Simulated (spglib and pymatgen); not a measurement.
```
CELL_PARAMETERS angstrom
      4.02235    -4.46040     0.00000
      4.02235     4.46040     0.00000
     -0.71611     0.00000     3.89842
ATOMIC_POSITIONS crystal
  Mn 0.00000 0.00000 0.00000
  H  0.22551 0.61003 0.85566
  H  0.77449 0.38997 0.14434
  H  0.38997 0.77449 0.14434
  H  0.61003 0.22551 0.85566
  Br 0.75863 0.75863 0.42343
  Br 0.24137 0.24137 0.57657
  O  0.75801 0.24199 0.00000
  O  0.24199 0.75801 0.00000
```

Q: Compute the reciprocal basis b1, b2, b3 (a_i·b_j = 2π δ_ij).

A: rows in 1/Å:
```
 0.7810  -0.7043   0.1435
 0.7810   0.7043   0.1435
 0.0000   0.0000   1.6117
```

Zone volume 1.773 Å⁻³.

Q: Reduce the Γ-centred 8×8×12 Monkhorst–Pack mesh by symmetry and time reversal: how many points are left?

A: 222 of 768.

Coordinates from mp-24129 of the Materials Project (computed, not measured). Worked out with spglib and pymatgen to 0.01 Å.
